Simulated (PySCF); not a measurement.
Gas-phase reaction: MgH2 + F2 → Mg + 2 HF

Computed with PySCF (xtb for GFN2) and rigid-rotor harmonic-oscillator thermochemistry at 1 bar. † marks an energy on the PBE0/def2-TZVP geometry and frequencies; other levels use their own. 6-31G* has spherical d functions here. All species are closed-shell singlets. B3LYP is the form with VWN-RPA correlation. MgH2: computed as isolated molecules; such fragments, hydroxides, amides, oligomers or adducts are transient or little studied in the gas. The harmonic model lacks anharmonicity and excited electronic states, which grow with temperature; levels with a mode under 35 cm⁻¹ are left out.

```json
[
 {"level": "B3LYP/6-31G*", "ΔE electronic, kJ": "-454", "ΔH°(298 K), kJ": "-433", "ΔS°(298 K), J/K": "100", "ΔG°(800 K), kJ": "-513"},
 {"level": "B3LYP/def2-TZVP†", "ΔE electronic, kJ": "-550", "ΔH°(298 K), kJ": "-527", "ΔS°(298 K), J/K": "100", "ΔG°(800 K), kJ": "-607"},
 {"level": "GFN2-xTB", "ΔE electronic, kJ": "-101", "ΔH°(298 K), kJ": "-76", "ΔS°(298 K), J/K": "94", "ΔG°(800 K), kJ": "-149"},
 {"level": "M06-2X/def2-TZVP†", "ΔE electronic, kJ": "-596", "ΔH°(298 K), kJ": "-573", "ΔS°(298 K), J/K": "100", "ΔG°(800 K), kJ": "-653"},
 {"level": "PBE/def2-SVP", "ΔE electronic, kJ": "-479", "ΔH°(298 K), kJ": "-457", "ΔS°(298 K), J/K": "100", "ΔG°(800 K), kJ": "-538"},
 {"level": "PBE0/def2-QZVP†", "ΔE electronic, kJ": "-575", "ΔH°(298 K), kJ": "-552", "ΔS°(298 K), J/K": "100", "ΔG°(800 K), kJ": "-632"},
 {"level": "PBE0/def2-SVP†", "ΔE electronic, kJ": "-524", "ΔH°(298 K), kJ": "-501", "ΔS°(298 K), J/K": "100", "ΔG°(800 K), kJ": "-582"},
 {"level": "ωB97M-V/def2-TZVP†", "ΔE electronic, kJ": "-558", "ΔH°(298 K), kJ": "-535", "ΔS°(298 K), J/K": "100", "ΔG°(800 K), kJ": "-615"},
 {"level": "ωB97X-V/def2-TZVP†", "ΔE electronic, kJ": "-532", "ΔH°(298 K), kJ": "-509", "ΔS°(298 K), J/K": "100", "ΔG°(800 K), kJ": "-589"}
]
```
ΔH° is lowest at M06-2X/def2-TZVP† and highest at GFN2-xTB. No reference value is set beside these.
